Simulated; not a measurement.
**7Li NMR of paramagnetic Li2CrP2O7**

Aim: the shifts that the unpaired electrons of Cr give to the NMR lines of 7Li, 31P and 17O in Li2CrP2O7 at 298 K.

Main program and level: unnamed code; DFT, PBEsol+U, plane-wave PAW, default files (PAW set soft_2), collinear spin, scalar-relativistic.

**1. The structure**

The cell holds 24 atoms: 2 Cr, 4 P, 14 O and 4 Li. Cell: a = 5.285 Å, b = 7.165 Å, c = 8.591 Å, α = 90.0°, β = 90.0°, γ = 69.9°.

The cell is a computed entry of the Materials Project; it need not be the form that is stable at ambient conditions. The atoms were relaxed beforehand at this level of theory at fixed cell, with all moments parallel.

**2. Saturated spin state**

With all Cr moments parallel, the spin density at each nucleus is that of the fully magnetised paramagnet. A Hubbard U holds the open shell closer to the ion than the plain functional does, which changes how much spin reaches the ligands.

input.yaml reads:

```yaml
crystal:
  lattice:
    - [5.28479978, 0.0, 0.0]
    - [2.4672207291, 6.726551654, 0.0]
    - [0.0031475375, -5.6707e-06, 8.5913294764]
  atoms:
    - { symbol: Cr, position: [0.4563099357, 0.7336948423, 0.989626397], spin: 4.0 }
    - { symbol: Cr, position: [0.5437188939, 0.2662729945, 0.489628187], spin: 4.0 }
    - { symbol: P, position: [0.1719522267, 0.4765311852, 0.1910250828] }
    - { symbol: P, position: [0.8280522291, 0.5235285014, 0.6908729772] }
    - { symbol: P, position: [0.178252102, 0.0725360381, 0.2836259915] }
    - { symbol: P, position: [0.8218368232, 0.9274417327, 0.7835306842] }
    - { symbol: O, position: [0.2833138438, 0.5241121094, 0.0371563027] }
    - { symbol: O, position: [0.7168175573, 0.4758887803, 0.5370332783] }
    - { symbol: O, position: [0.3660078363, 0.4696578022, 0.324830497] }
    - { symbol: O, position: [0.6337307417, 0.5304490467, 0.8246647313] }
    - { symbol: O, position: [0.1134537503, 0.3851626795, 0.7201304127] }
    - { symbol: O, position: [0.8864201913, 0.61487815, 0.220234541] }
    - { symbol: O, position: [0.1724902831, 0.2522873133, 0.1666736806] }
    - { symbol: O, position: [0.8275466188, 0.7477398489, 0.6665809808] }
    - { symbol: O, position: [0.2973247479, 0.1062521356, 0.4399851165] }
    - { symbol: O, position: [0.7029909719, 0.8935829935, 0.9400261397] }
    - { symbol: O, position: [0.6214555973, 0.1134792093, 0.7033348794] }
    - { symbol: O, position: [0.3784303417, 0.8865414119, 0.2032676706] }
    - { symbol: O, position: [0.8959464445, 0.0663945538, 0.297269955] }
    - { symbol: O, position: [0.1041030926, 0.9336098055, 0.7969250633] }
    - { symbol: Li, position: [0.4094065295, 0.3689757199, 0.8482250978] }
    - { symbol: Li, position: [0.5902535557, 0.6309392881, 0.3481689744] }
    - { symbol: Li, position: [0.232457728, 0.1021626039, 0.670495119] }
    - { symbol: Li, position: [0.7677309578, 0.8978862542, 0.1705792403] }
magnetization:
  spin_polarized: true
kpoints:
  mp_grid: { grid: [4, 3, 3] }
scf:
  lower_state_search: "off"
  occupations: { method: fermi_dirac, width: 0.02 }
hamiltonian:
  xc: pbesol
  hubbard: [{ species: Cr, l: d, u_eff: 4.5 }]
output:
  efg:
    contact_densities: true
    quadrupole_moments_barn: { Cr: -0.15, O: -0.02558, Li: -0.0401 }
  forces: false
  write_density: true
  write_potential: true
  elf: true
  volumetric_format: npy
```

On the command line:

```console
$ dft run input.yaml --threads 4 --pin off --max-ram 16384MiB --backend cpu --events-out ev --progress --plain --runs-dir out
```

Numbers of over 12 decimals in the logs are rounded to 6 here.

The program printed:

```text
[a pick of lines, long numbers rounded; other set-up, energy and force rows are left out]
Functional definition: PBEsol
Crystal: 24 atoms, lattice volume = 305.409 Å³
Basis set: ecut = 420 eV, 5951 PW (Γ)
Symmetry: 1 space group operations
Magnetic group: BNS 1.1 (UNI 1), of the structure as read, at distance tolerance 6.7e-5 Å
k-points: 19 of 36 (time reversal used)
Functional: x = pbesol(κ = 0.804, μ = 0.123457), c = pbesol(β = 0.046)
SCF iter   1: F=—  HF=-18348.445317 eV  |F-HF|=—  |Δ(HF+E_count)|=         —  Δρ=1.02e-1 (↑1.02e-1 ↓4.32e-2)  dr2=7.71e1  dr2_m=4.89e0  M=9.094 μB ∫|m|=10.227 μB  β_m=0.30  ethr=3.10e-3  ⟨swp⟩=7.3  Hψ=17451  notcnv=0  defer=107
preconditioner: auto → Kerker (q_TF=auto, 2.407 Å⁻¹)  [metal: Δε(μ)=0.006 eV  Ē_g=15.094 eV  σ=0.020 eV  W_gap=0.08  n_scr=72 (ndim 8)  ℏωp=23.3 eV  f_vac=0.067  D(μ)=27.90/eV (n_scr^D=348)]
SCF iter   2: F=—  HF=-18339.122782 eV  |F-HF|=—  |Δ(HF+E_count)|=    9.32e0  Δρ=3.80e-2 (↑3.80e-2 ↓3.02e-2)  dr2=1.66e1  dr2_m=5.40e-1  M=8.000 μB ∫|m|=9.047 μB  β_m=0.30  ethr=3.10e-3  ⟨swp⟩=3.6  Hψ=7854  notcnv=0  defer=746
preconditioner: auto → Resta (q_TF=auto, 2.407 Å⁻¹)  ε∞=3.3  [insulator: Δε(μ)=1.162 eV  Ē_g=15.287 eV  σ=0.020 eV  W_gap=1.00  n_scr=72 (ndim 8)  ℏωp=23.3 eV  f_vac=0.067  D(μ)=0.00/eV (n_scr^D=0)  ε∞_Penn≈3.3]
SCF iter   3: F=—  HF=-18336.473612 eV  |F-HF|=—  |Δ(HF+E_count)|=    2.65e0  Δρ=2.12e-2 (↑2.12e-2 ↓1.66e-2)  dr2=5.07e0  dr2_m=2.04e-1  M=8.000 μB ∫|m|=8.810 μB  β_m=0.30  ethr=3.10e-3  ⟨swp⟩=3.4  Hψ=6453  notcnv=0  defer=739
SCF iter   4: F=—  HF=-18335.958326 eV  |F-HF|=—  |Δ(HF+E_count)|=   5.15e-1  Δρ=1.31e-2 (↑1.31e-2 ↓1.05e-2)  dr2=1.37e0  dr2_m=1.01e-1  M=8.000 μB ∫|m|=8.653 μB  β_m=0.30  ethr=3.10e-3  ⟨swp⟩=3.8  Hψ=5885  notcnv=0  defer=755
SCF iter   5: F=—  HF=-18336.164108 eV  |F-HF|=—  |Δ(HF+E_count)|=   2.06e-1  Δρ=9.96e-3 (↑9.96e-3 ↓7.08e-3)  dr2=7.34e-1  dr2_m=6.18e-2  M=8.000 μB ∫|m|=8.556 μB  β_m=0.65  ethr=9.54e-4  ⟨swp⟩=2.9  Hψ=4097  notcnv=0  defer=745
SCF iter   6: F=—  HF=-18336.620092 eV  |F-HF|=—  |Δ(HF+E_count)|=   4.56e-1  Δρ=3.50e-3 (↑3.50e-3 ↓3.27e-3)  dr2=1.08e-1  dr2_m=2.88e-3  M=8.000 μB ∫|m|=8.357 μB  β_m=0.61  ethr=5.10e-4  ⟨swp⟩=3.4  Hψ=6865  notcnv=0  defer=745
SCF iter   7: F=—  HF=-18336.610707 eV  |F-HF|=—  |Δ(HF+E_count)|=   9.38e-3  Δρ=1.03e-3 (↑1.03e-3 ↓8.31e-4)  dr2=1.24e-2  dr2_m=8.51e-4  M=8.000 μB ∫|m|=8.317 μB  β_m=0.71  ethr=7.47e-5  ⟨swp⟩=3.6  Hψ=6840  notcnv=0  defer=747
SCF iter   8: F=—  HF=-18336.619583 eV  |F-HF|=—  |Δ(HF+E_count)|=   8.88e-3  Δρ=4.57e-4 (↑4.57e-4 ↓3.76e-4)  dr2=3.08e-3  dr2_m=7.65e-5  M=8.000 μB ∫|m|=8.309 μB  β_m=0.84  ethr=8.64e-6  ⟨swp⟩=3.6  Hψ=5392  notcnv=0  defer=747
SCF iter   9: F=—  HF=-18336.623224 eV  |F-HF|=—  |Δ(HF+E_count)|=   3.64e-3  Δρ=3.45e-4 (↑3.45e-4 ↓3.37e-4)  dr2=1.22e-3  dr2_m=6.76e-6  M=8.000 μB ∫|m|=8.304 μB  β_m=0.75  ethr=2.14e-6  ⟨swp⟩=3.0  Hψ=6134  notcnv=0  defer=747
SCF iter  10: F=—  HF=-18336.623605 eV  |F-HF|=—  |Δ(HF+E_count)|=   3.81e-4  Δρ=9.24e-5 (↑9.24e-5 ↓7.89e-5)  dr2=7.89e-5  dr2_m=3.02e-6  M=8.000 μB ∫|m|=8.302 μB  β_m=0.74  ethr=8.47e-7  ⟨swp⟩=2.6  Hψ=5704  notcnv=0  defer=748
SCF iter  11: F=—  HF=-18336.623831 eV  |F-HF|=—  |Δ(HF+E_count)|=   2.26e-4  Δρ=3.86e-5 (↑3.86e-5 ↓3.52e-5)  dr2=1.47e-5  dr2_m=1.12e-6  M=8.000 μB ∫|m|=8.302 μB  β_m=0.86  ethr=5.48e-8  ⟨swp⟩=2.9  Hψ=6295  notcnv=0  defer=748
SCF iter  12: F=—  HF=-18336.623865 eV  |F-HF|=—  |Δ(HF+E_count)|=   3.44e-5  Δρ=2.04e-5 (↑2.04e-5 ↓1.16e-5)  dr2=2.55e-6  dr2_m=1.64e-7  M=8.000 μB ∫|m|=8.303 μB  β_m=0.89  ethr=1.02e-8  ⟨swp⟩=2.9  Hψ=5679  notcnv=0  defer=748
SCF iter  13: F=—  HF=-18336.623868 eV  |F-HF|=—  |Δ(HF+E_count)|=   2.79e-6  Δρ=9.64e-6 (↑9.64e-6 ↓7.22e-6)  dr2=5.85e-7  dr2_m=2.50e-8  M=8.000 μB ∫|m|=8.303 μB  β_m=0.91  ethr=1.77e-9  ⟨swp⟩=2.9  Hψ=5905  notcnv=0  defer=748
SCF iter  14: F=—  HF=-18336.623868 eV  |F-HF|=—  |Δ(HF+E_count)|=   2.84e-7  Δρ=6.34e-6 (↑6.34e-6 ↓4.93e-6)  dr2=2.43e-7  dr2_m=9.38e-9  M=8.000 μB ∫|m|=8.303 μB  β_m=0.88  ethr=4.06e-10  ⟨swp⟩=2.9  Hψ=5633  notcnv=0  defer=748
SCF iter  15: F=-18336.623869 eV  HF=-18336.623869 eV  |F-HF|=1.04e-8  |Δ(HF+E_count)|=   4.97e-8  Δρ=2.47e-6 (↑2.47e-6 ↓1.21e-6)  dr2=1.74e-8  dr2_m=3.47e-9  M=8.000 μB ∫|m|=8.303 μB  ethr=6.94e-11  ⟨swp⟩=15.0  Hψ=21257  notcnv=0
SCF 1 converged in 15 iterations: F = -18336.623869 eV  dr2 = 1.74e-8
SCF converged after 15 iterations
Magnetization: 8.0000 μB (76.0000 up, 68.0000 down)
Absolute magnetization: 8.3108 μB (∫|ρ↑−ρ↓|, with the PAW one-centre terms)
Per-site moments (μB) at R_I (Å): [(3.100780, 0.831927), (3.101029, 0.831980), (0.00213196, 0.624522), (0.00212789, 0.624407), (0.00276054, 0.623764), (0.00275636, 0.623674), (-0.010144, 0.632026), (-0.010154, 0.632055), (-0.00848345, 0.631238), (-0.00851284, 0.631327), (0.005034, 0.624407), (0.00502048, 0.624522), (0.000877434, 0.667950), (0.000875826, 0.667830), (-0.012115, 0.634269), (-0.012150, 0.634400), (-0.00925114, 0.639170), (-0.00924539, 0.639096), (0.00703909, 0.623764), (0.00700954, 0.623674), (0.000413288, 0.776894), (0.000412981, 0.776754), (0.000578659, 0.789338), (0.000577056, 0.789778)]
Free energy (F): -18336.623869 eV
Fermi energy:    5.515834 eV
[...]
atom   6  P  V_zz =    +5.209704   η = 0.5404   by run symmetry: allowed
            electrostatic potential = -1487.176041 V   contact ρ = 15949.960404 e/Å³   contact ρ_s (e/Å³): all electrons +0.227732, valence +0.222964
  atom   7  O  V_zz =    +9.028528   η = 0.5727   by run symmetry: allowed   C_q = -5.5843 MHz
            electrostatic potential = -618.617533 V   contact ρ = 2141.897534 e/Å³   contact ρ_s (e/Å³): all electrons -0.183491, valence -0.197626
  atom   8  O  V_zz =    +9.034256   η = 0.5721   by run symmetry: allowed   C_q = -5.5879 MHz
            electrostatic potential = -618.619541 V   contact ρ = 2141.897509 e/Å³   contact ρ_s (e/Å³): all electrons -0.182928, valence -0.197106
  atom   9  O  V_zz =    +9.056872   η = 0.4712   by run symmetry: allowed   C_q = -5.6019 MHz
            electrostatic potential = -618.641286 V   contact ρ = 2141.850058 e/Å³   contact ρ_s (e/Å³): all electrons -0.190514, valence -0.200571
  atom  10  O  V_zz =    +9.060862   η = 0.4714   by run symmetry: allowed   C_q = -5.6043 MHz
            electrostatic potential = -618.645158 V   contact ρ = 2141.850798 e/Å³   contact ρ_s (e/Å³): all electrons -0.190962, valence -0.201064
  atom  11  O  V_zz =    +8.339642   η = 0.2074   by run symmetry: allowed   C_q = -5.1582 MHz
            electrostatic potential = -618.979563 V   contact ρ = 2142.412819 e/Å³   contact ρ_s (e/Å³): all electrons +0.156893, valence +0.162646
  atom  12  O  V_zz =    +8.348338   η = 0.2091   by run symmetry: allowed   C_q = -5.1636 MHz
            electrostatic potential = -618.980012 V   contact ρ = 2142.415730 e/Å³   contact ρ_s (e/Å³): all electrons +0.156488, valence +0.162224
  atom  13  O  V_zz =   +13.405271   η = 0.4165   by run symmetry: allowed   C_q = -8.2915 MHz
            electrostatic potential = -617.344112 V   contact ρ = 2141.422959 e/Å³   contact ρ_s (e/Å³): all electrons +0.008688, valence +0.010459
  atom  14  O  V_zz =   +13.408956   η = 0.4161   by run symmetry: allowed   C_q = -8.2937 MHz
            electrostatic potential = -617.344837 V   contact ρ = 2141.418627 e/Å³   contact ρ_s (e/Å³): all electrons +0.008677, valence +0.010445
  atom  15  O  V_zz =    +9.282460   η = 0.3918   by run symmetry: allowed   C_q = -5.7414 MHz
            electrostatic potential = -618.393946 V   contact ρ = 2141.981654 e/Å³   contact ρ_s (e/Å³): all electrons -0.188111, valence -0.206497
  atom  16  O  V_zz =    +9.284455   η = 0.3928   by run symmetry: allowed   C_q = -5.7426 MHz
            electrostatic potential = -618.394676 V   contact ρ = 2141.986563 e/Å³   contact ρ_s (e/Å³): all electrons -0.187843, valence -0.206315
  atom  17  O  V_zz =    +9.291424   η = 0.2188   by run symmetry: allowed   C_q = -5.7469 MHz
            electrostatic potential = -618.261775 V   contact ρ = 2141.901031 e/Å³   contact ρ_s (e/Å³): all electrons -0.134989, valence -0.148848
  atom  18  O  V_zz =    +9.289219   η = 0.2182   by run symmetry: allowed   C_q = -5.7456 MHz
            electrostatic potential = -618.261300 V   contact ρ = 2141.899705 e/Å³   contact ρ_s (e/Å³): all electrons -0.135804, valence -0.149617
  atom  19  O  V_zz =    +8.408180   η = 0.2276   by run symmetry: allowed   C_q = -5.2006 MHz
            electrostatic potential = -618.872912 V   contact ρ = 2143.036398 e/Å³   contact ρ_s (e/Å³): all electrons +0.324466, valence +0.328491
  atom  20  O  V_zz =    +8.402950   η = 0.2274   by run symmetry: allowed   C_q = -5.1974 MHz
            electrostatic potential = -618.874955 V   contact ρ = 2143.036045 e/Å³   contact ρ_s (e/Å³): all electrons +0.323142, valence +0.327152
  atom  21  Li V_zz =    +0.197168   η = 0.4851   by run symmetry: allowed   C_q = -0.1912 MHz
            electrostatic potential = -167.081697 V   contact ρ = 93.000878 e/Å³   contact ρ_s (e/Å³): all electrons +0.005258, valence +0.005169
  atom  22  Li V_zz =    +0.197817   η = 0.4877   by run symmetry: allowed   C_q = -0.1918 MHz
            electrostatic potential = -167.084790 V   contact ρ = 93.001729 e/Å³   contact ρ_s (e/Å³): all electrons +0.005247, valence +0.005158
  atom  23  Li V_zz =    +0.162863   η = 0.8195   by run symmetry: allowed   C_q = -0.1579 MHz
            electrostatic potential = -166.990638 V   contact ρ = 93.000899 e/Å³   contact ρ_s (e/Å³): all electrons +0.000793, valence +0.000798
  atom  24  Li V_zz =    +0.163346   η = 0.8158   by run symmetry: allowed   C_q = -0.1584 MHz
            electrostatic potential = -166.985503 V   contact ρ = 92.999873 e/Å³   contact ρ_s (e/Å³): all electrons +0.000805, valence +0.000807
--- Band table (eV; the first three rows and the last of 38) ---
  k-point 0 ↑: bands = ["-67.3061", "-67.3059", "-39.1264", "-39.1224", "-39.0351", "-39.0327", "-38.9639", "-38.9632", "-38.9447", "-38.9438", "-38.4852", "-38.4849", "-18.0259", "-17.9620", "-16.7199", "-16.6803", "-15.5390", "-15.4404", "-14.9896", "-14.7541", "-14.7295", "-14.6155", "-14.5798", "-14.5547", "-14.5168", "-14.5001", "-6.6651", "-6.6104", "-4.7976", "-3.8335", "-3.4090", "-3.2223", "-3.0492", "-2.487 [...]
  k-point 1 ↑: bands = ["-67.3061", "-67.3059", "-39.1264", "-39.1224", "-39.0350", "-39.0328", "-38.9638", "-38.9633", "-38.9444", "-38.9440", "-38.4852", "-38.4849", "-18.0103", "-17.9784", "-16.7101", "-16.6902", "-15.5214", "-15.4743", "-14.9205", "-14.8057", "-14.7022", "-14.6426", "-14.5749", "-14.5607", "-14.5128", "-14.5043", "-6.6509", "-6.6236", "-4.6279", "-4.1929", "-3.3436", "-3.1968", "-2.8831", "-2.580 [...]
  k-point 2 ↑: bands = ["-67.3061", "-67.3059", "-39.1265", "-39.1225", "-39.0350", "-39.0326", "-38.9639", "-38.9632", "-38.9446", "-38.9438", "-38.4852", "-38.4849", "-17.9928", "-17.9568", "-16.7750", "-16.7523", "-15.4790", "-15.4076", "-14.9266", "-14.8065", "-14.7201", "-14.6156", "-14.5909", "-14.5517", "-14.5134", "-14.4975", "-6.7579", "-6.7302", "-4.4952", "-3.9692", "-3.3818", "-3.1612", "-3.0247", "-2.753 [...]
  k-point 18 ↓: bands = ["-63.5416", "-63.5415", "-39.1226", "-39.1186", "-39.0309", "-39.0287", "-35.5253", "-35.5243", "-35.4514", "-35.4511", "-34.2668", "-34.2662", "-17.9562", "-17.9461", "-16.7400", "-16.7196", "-15.4386", "-15.4282", "-14.8750", "-14.8171", "-14.7191", "-14.6542", "-14.5802", "-14.5654", "-14.4968", "-14.4718", "-6.7024", "-6.6590", "-4.2376", "-4.1091", "-3.2698", "-3.1896", "-2.6876", "-2.53 [...]
Occupation matrices written to <dir>
```

Run time: 72 s. Hardware: 4 threads of Arm Neoverse V1, shared host; peak memory 1.6 GiB; 4.6 min of CPU time.

The cell holds 8.00 μB on 2 Cr, so S = 2.00. The contact field is B = (2μ₀/3) μB ρ_s, 7.769 T for 1 e/Å³, and A_iso = γB/(2πS) sums over all ions. The valence part leaves out the polarisation of the shells that the files keep in the core (H has none; for Li and Na most or all inner electrons count as valence):

| site | atom | atoms in cell | links to Cr | field (T) | valence part (T) | A_iso (MHz) |
| --- | --- | --- | --- | --- | --- | --- |
| Li(1) | 21 | 2 | 2 Cr through links of 96 to 97° (3) | 0.0409 | 0.0402 | 0.338 |
| Li(2) | 23 | 2 | 2 Cr through links of 83 to 87° (2) and 112° (1) | 0.00616 | 0.00620 | 0.0510 |
| P(1) | 3 | 2 | 2 Cr through links of 130 to 134° (2) | 1.30 | 1.27 | 11.2 |
| P(2) | 5 | 2 | 3 Cr through links of 125 to 130° (2) and 142° (1) | 1.77 | 1.73 | 15.3 |
| O(1) | 7 | 2 | bonded to 1 Cr at 2.05 Å | -1.43 | -1.54 | 4.12 |
| O(2) | 9 | 2 | bonded to 1 Cr at 2.02 Å | -1.48 | -1.56 | 4.27 |
| O(3) | 11 | 2 | nearest Cr at 2.91 Å | 1.22 | 1.26 | -3.52 |
| O(4) | 13 | 2 | no Cr within 3.2 Å | 0.0675 | 0.0813 | -0.195 |
| O(5) | 15 | 2 | bonded to 1 Cr at 2.05 Å | -1.46 | -1.60 | 4.22 |
| O(6) | 17 | 2 | bonded to 1 Cr at 2.10 Å | -1.05 | -1.16 | 3.03 |
| O(7) | 19 | 2 | bonded to 1 Cr at 2.53 Å | 2.52 | 2.55 | -7.28 |

Spin density in the ac plane at fractional y = 0.102, with atoms of P and O and Li within 0.2 Å of it.

Ten even steps from '_' (-0.05 e/Å³) to '@' (0.12 e/Å³), each cell a mean:
```
------------------------------
------------------------------
------------------------------
------------------------------
------------------::----------
------------------::----------
------------------::----------
----------------::__..::------
----------------::..::--------
------------------------------
--------------==****++++==----
----------::--==##@@%%**==----
----------__::==##@@@@**==----
----::::::__::--++##**++------
----::::--::::--==++==--------
------------------------------
--------------------------==--
------------------------------
------------------------------
------------------------------
------------------------------
------------------------------
------------------------------
------------------------------
```
Columns run along a (5.3 Å), rows up along c (8.6 Å). Atoms in or near the plane, at fractional coordinates: P at (0.18, 0.28), O at (0.30, 0.44), O at (0.62, 0.70), Li at (0.23, 0.67).

(Continued in part 2 of 2.)

[Logs are printed without paths, hosts, clocks, repeated set-up lines and the standing remarks that a program may print on its own settings, such as how far it seeks lower states.]

[Hosts, paths, dates, database ids (printed as entryN), source tags and the programs' standing remarks are cut or masked in the printed files.]
